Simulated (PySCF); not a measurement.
Gas-phase reaction: NbF₅ + O + 3 Cl = NbOCl₃ + 5 F

Computed with PySCF and rigid-rotor harmonic-oscillator thermochemistry at 1 bar. † marks an energy on the PBE0/def2-TZVP geometry and frequencies. Open shells (unrestricted): O (multiplicity 3), Cl (multiplicity 2), F (multiplicity 2); the rest are closed-shell singlets. Spin-orbit splitting is ignored; it lowers the true energy and changes the entropy of O, Cl, F. Nb: scalar-relativistic def2 core potential, no spin-orbit coupling.

r2SCAN/def2-TZVP† gives ΔH°(298 K) = 754 kJ.

**Question.** What do M06-2X/def2-TZVP†, ωB97X-V/def2-TZVP†, BLYP/def2-TZVP† give?

**Answer.** M06-2X/def2-TZVP†: 715 kJ; ωB97X-V/def2-TZVP†: 762 kJ; BLYP/def2-TZVP†: 818 kJ. For scale, ΔH°(298 K) is 754 kJ at this level, 749 kJ at ωB97M-V/def2-TZVP†, and runs from 333 to 931 kJ over the 18 levels computed.
